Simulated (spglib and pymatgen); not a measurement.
**KCuF3 structure problem**

```
CELL_PARAMETERS angstrom
     -2.90093     2.90093     3.92883
      2.90093    -2.90093     3.92883
      2.90093     2.90093    -3.92883
ATOMIC_POSITIONS crystal
  K  0.75000 0.75000 0.00000
  K  0.25000 0.25000 0.00000
  Cu 0.50000 0.00000 0.50000
  Cu 0.00000 0.50000 0.50000
  F  0.77109 0.72891 0.50000
  F  0.22891 0.27109 0.50000
  F  0.72891 0.22891 0.95782
  F  0.27109 0.77109 0.04218
  F  0.25000 0.75000 0.50000
  F  0.75000 0.25000 0.50000
```

Q: Write the same structure as an XYZ file.

A: 
```xyz
10
Lattice="-2.9009 2.9009 3.9288 2.9009 -2.9009 3.9288 2.9009 2.9009 -3.9288" Properties=species:S:1:pos:R:3 pbc="T T T"
K      0.0000     0.0000     5.8933
K      0.0000     0.0000     1.9644
Cu     0.0000     2.9009     0.0000
Cu     2.9009     0.0000     0.0000
F      1.3281     1.5728     3.9288
F      1.5728     1.3281     0.0000
F      1.3281     4.2290     0.0000
F      1.5728    -1.3281     3.9288
F      2.9009     0.0000     1.9644
F      0.0000     2.9009     1.9644
```

Coordinates from mp-669347 of the Materials Project (computed, not measured). (spglib and pymatgen; tolerance 0.01 Å.)
